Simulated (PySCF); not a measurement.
(Z)-4-aminobut-2-enenitrile (C4H6N2), SMILES N#C/C=C\CN. Atoms are numbered in the order given.

```xyz
12

N      2.5025     0.8308    -0.5681
C      1.7718     0.0403    -0.1310
C      0.8859    -0.9397     0.4202
C     -0.4522    -0.8864     0.2887
C     -1.2281     0.1683    -0.4409
N     -2.3567     0.6098     0.3705
H      1.3589    -1.7612     0.9660
H     -1.0573    -1.6691     0.7578
H     -0.5427     0.9710    -0.7795
H     -1.6344    -0.2980    -1.3580
H     -2.9807     1.2006    -0.1773
H     -2.0286     1.1778     1.1520
```

Geometry optimised at B3LYP-D3(BJ)/def2-SVP. Other conformers were not sampled.

Two levels are set side by side: PBE/pcSseg-1 (PySCF) and KT2/pcSseg-1 (PySCF). GIAO shifts against NH3 (¹⁵N), TMS (¹H), TMS (¹³C) at the same level; non-relativistic, no solvent, atoms listed together averaged. Differences are taken from unrounded values.

```json
[
 {"quantity": "δ(¹⁵N) of N1 (ppm)", "PBE": "331.8"},
 {"quantity": "δ(¹³C) of C2 (ppm)", "PBE": "120.9"},
 {"quantity": "δ(¹³C) of C3 (ppm)", "PBE": "105.7"},
 {"quantity": "δ(¹³C) of C4 (ppm)", "PBE": "167.9"},
 {"quantity": "δ(¹³C) of C5 (ppm)", "PBE": "52.8"},
 {"quantity": "δ(¹⁵N) of N6 (ppm)", "PBE": "42.3"},
 {"quantity": "δ(¹H) of H7 (ppm)", "PBE": "5.49"},
 {"quantity": "δ(¹H) of H8 (ppm)", "PBE": "7.01"}
]
```

These are the PBE values. What does KT2 give? (Estimate from the structure and the level; the computed values follow.)


```tsv
quantity	KT2	PBE minus KT2
δ(¹⁵N) of N1 (ppm)	310.2	21.6
δ(¹³C) of C2 (ppm)	112.7	8.2
δ(¹³C) of C3 (ppm)	99.1	6.5
δ(¹³C) of C4 (ppm)	157.8	10.1
δ(¹³C) of C5 (ppm)	51.7	1.1
δ(¹⁵N) of N6 (ppm)	40.0	2.3
δ(¹H) of H7 (ppm)	5.38	0.11
δ(¹H) of H8 (ppm)	6.81	0.20
```

Rough cost on one machine, each run with all the roots and properties that it gave: KT2 against PBE within a factor of 2.
